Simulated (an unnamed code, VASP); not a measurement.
# W3C2S2: VASP beside the unnamed code, part 2 of 2

Wanted: the spread between two codes on one cell, functional and k mesh. Of the first pair: The structure shown is the start of the unnamed-code relaxation below; VASP solves that cell, so the two are compared at the walk's first step.

VASP 6.6.1 and the unnamed code.

So far: Set-up; the unnamed code: relaxation, LDA; VASP: single point, LDA, start cell, pair 1.

## 4. Comparison

Known differences besides the potentials themselves: the two LDA forms differ slightly; the data sets hold 62 valence electrons in the unnamed code (on its default PAW (the set named soft_2) files) and 38 in VASP; the cutoff is 420 eV in the unnamed code and 520 eV in VASP; VASP's log shows a relativistic correction to its local exchange, the unnamed code's none. Total energies have different zeros and are not compared.

Forces (eV/Å; atoms numbered as in POSCAR):

| atom | unnamed code x, y, z | VASP x, y, z |
| --- | --- | --- |
| S1 | 0.000, 0.000, 4.780 | 0.000, 0.000, 4.968 |
| S2 | 0.000, 0.000, -4.780 | 0.000, 0.000, -4.968 |
| W3 | 0.000, 0.000, -2.053 | 0.000, 0.000, -1.990 |
| W4 | 0.000, 0.000, 0.000 | 0.000, 0.000, 0.000 |
| W5 | 0.000, 0.000, 2.053 | 0.000, 0.000, 1.990 |
| C6 | 0.000, 0.000, -0.200 | 0.000, 0.000, -0.208 |
| C7 | 0.000, 0.000, 0.200 | 0.000, 0.000, 0.208 |

The forces differ by 61 meV/Å r.m.s., which is 3.7 % of the r.m.s. force of 1.653 eV/Å (both taken over all components). Where the cell holds vacuum, a pressure given here is an average over it and none of the material.

## 5. What the set-up changes

Further runs change the set-up of one program: the unnamed code's method, potentials or start, or VASP's data sets, cutoff or form of LDA. The table gives that difference for each run.

| run | r.m.s. force difference (meV/Å) |
| --- | --- |
| as above | 61 |
| VASP with the data sets S, W_sv and C | 40 |

## 6. The unnamed code: relaxation, LDA

This run makes the geometry at which the two programs are then compared.

The structure compared here is the end of the unnamed-code relaxation.

This is the run of step 2 again, met here at its other cell.

## 7. VASP: single point, LDA, cell relaxed in part, pair 2

The same cell, functional (in two slightly different forms), mesh and smearing now go to VASP, with its own data sets.

The input, INCAR:

```
SYSTEM = W3C2S2
PREC = Accurate
ENCUT = 600
EDIFF = 1E-06
NELM = 120
ISMEAR = -1
SIGMA = 0.05
LREAL = .FALSE.
ALGO = Normal
GGA = CA
NBANDS = 26
LASPH = .TRUE.
LORBIT = 11
LWAVE = .FALSE.
LCHARG = .FALSE.
ISIF = 2
GGA_COMPAT = .FALSE.
KPAR = 2
```

The input, POSCAR:

```
W3C2S2
1.0
    3.1140600411      0.0000000000      0.0000000000
   -1.5570300206      2.6968551045      0.0000000000
    0.0000000000      0.0000000000     22.8000000000
S W C
2 3 2
Direct
    0.6666666667      0.3333333333      0.6755894764
    0.6666666667      0.3333333333      0.3244105236
    0.3333333333      0.6666666667      0.6043151447
    0.6666666667      0.3333333333      0.5000000000
    0.0000000000      0.0000000000      0.3956848553
    0.0000000000      0.0000000000      0.5528917090
    0.3333333333      0.6666666667      0.4471082910
```

The input, KPOINTS:

```
Automatic mesh
0
Gamma
12 12 1
0 0 0
```

PAW data sets: S, W and C (LDA family, release 64).

Started as:

```console
$ mpirun -np 2 vasp_std
```

Numbers of over 12 decimals in the logs are rounded to 6 here.

Output:

```text
[... set-up lines as in an earlier step ...]
 entering main loop
       N       E                     dE             d eps       ncg     rms          rms(c)
DAV:   1     0.259730329032E+03    0.25973E+03   -0.17299E+04   988   0.136E+03
DAV:   2    -0.525627547466E+02   -0.31229E+03   -0.30284E+03  1426   0.288E+02
DAV:   3    -0.808375546713E+02   -0.28275E+02   -0.27730E+02  1280   0.858E+01
DAV:   4    -0.820182047006E+02   -0.11807E+01   -0.11618E+01  1416   0.185E+01
[...]
DAV:  24    -0.732413963771E+02   -0.16551E-05   -0.47011E-08   540   0.870E-04    0.329E-04
DAV:  25    -0.732413974534E+02   -0.10763E-05   -0.66201E-08   562   0.823E-04    0.667E-04
DAV:  26    -0.732413977326E+02   -0.27918E-06   -0.17113E-08   536   0.532E-04
   1 F= -.73241398E+02 E0= -.73230336E+02  d E =-.221227E-01
```

Parts of OUTCAR (step 7):

```text
  Total        0.2356097      0.2356097      0.3590961     -0.0000000      0.0000000      0.0000000
  in kB        1.9714431      1.9714431      3.0047048     -0.0000000      0.0000000      0.0000000
  external PRESSURE =       2.3158637 kB  Pullay stress =       0.0000000 kB

 POSITION                                       TOTAL-FORCE (eV/Angst)
 -----------------------------------------------------------------------------------
      1.55703      0.89895     15.40344        -0.000000      0.000000      0.026509
      1.55703      0.89895      7.39656        -0.000000      0.000000     -0.026509
     -0.00000      1.79790     13.77839         0.000000      0.000000      0.044378
      1.55703      0.89895     11.40000         0.000000      0.000000     -0.000000
      0.00000      0.00000      9.02161         0.000000     -0.000000     -0.044378
      0.00000      0.00000     12.60593         0.000000      0.000000     -0.004427
     -0.00000      1.79790     10.19407         0.000000     -0.000000      0.004427
 -----------------------------------------------------------------------------------
    total drift:                               -0.000000      0.000000      0.000002

  FREE ENERGIE OF THE ION-ELECTRON SYSTEM (eV)
  ---------------------------------------------------
  free  energy   TOTEN  =       -73.2413977326 eV

  energy  without entropy=      -73.2192750525  energy(sigma->0) =      -73.23033639

[... 1 part as in an earlier step ...]

[... 2 further parts left out ...]
[key lines of the parts left out:]
E-fermi :   1.4552
```

## 8. Differences

What differs besides the data sets and the points named for the pairs above, as far as they apply: the data sets hold 62 valence electrons in the unnamed code (on its default PAW (the set named soft_2) files) and 38 in VASP; the cutoff is 420 eV in the unnamed code and 600 eV in VASP; the unnamed code's pressure holds a Pulay correction, VASP's none. Total energies have different zeros and are not compared.

Both answers:

| quantity | unnamed code | VASP | difference |
| --- | --- | --- | --- |
| pressure (GPa) | 0.01 | 0.23 | -0.22 |

The largest component of a force difference here is 43 meV/Å. Where the cell holds vacuum, a pressure given here is an average over it and none of the material.

## 9. Summary of results

| Item | Value |
| --- | --- |
| r.m.s. force difference (single point, LDA, start cell, pair 1) | 3.7 % of the r.m.s. force |
| r.m.s. force difference (single point, LDA, cell relaxed in part, pair 2) | 16 meV/Å |

The r.m.s. force difference is 16 meV/Å (single point, LDA, cell relaxed in part, pair 2), beyond the 12 meV/Å picked in this series as the mark of a large difference. The data sets hold unlike numbers of valence electrons (62 in the unnamed code and 38 in VASP), so part of the differences may come from the potentials. Single point, LDA, start cell, pair 1, VASP with the data sets S, W_sv and C: r.m.s. force difference goes from 61 to 40 meV/Å. What causes the difference of the single point, LDA, cell relaxed in part, pair 2 pair stays open here. How closely two codes agree says nothing of how well the functional describes the real material.

[Lines on the potential files, build, host, timing and source positions are cut from VASP's logs without a mark.]

[Logs are printed without paths, hosts, clocks, repeated set-up lines and the standing remarks that a program may print on its own settings, such as how far it seeks lower states.]

[Hosts, paths, dates, database ids (printed as entryN), source tags and the programs' standing remarks are cut or masked in the printed files.]

[VASP runs that did not converge can be left out without a line of their own.]
